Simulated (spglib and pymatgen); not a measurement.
Space group Fm-3m (No. 225); a = b = c = 8.2105 Å, α = β = γ = 90.00°

```tsv
atom	site	symmetry	x	y	z
Sc	4a	m-3m	0.0000	0.0000	0.0000
Ta	4b	m-3m	0.5000	0.5000	0.5000
Pb	8c	-43m	0.2500	0.2500	0.2500
O	24e	4m.m	0.0000	0.0000	0.2562
```

### Question
With the formal charges Sc +3, Ta +5, Pb +2, O -2, give the electrostatic site potentials and the Ewald energy per formula unit.

### Answer
Ewald energy -356.77 eV per ScTa(PbO3)2 (-34423 kJ/mol). Potentials: Sc (4a) -35.73 V, Ta (4b) -51.21 V, Pb (8c) -18.89 V, O (24e) 22.89 V (zero of potential: the cell average). This is the point-charge term alone, without repulsion, polarisation or covalency.

Structure: Materials Project mp-550579, relaxed with DFT. By spglib and pymatgen, symprec 0.01 Å.
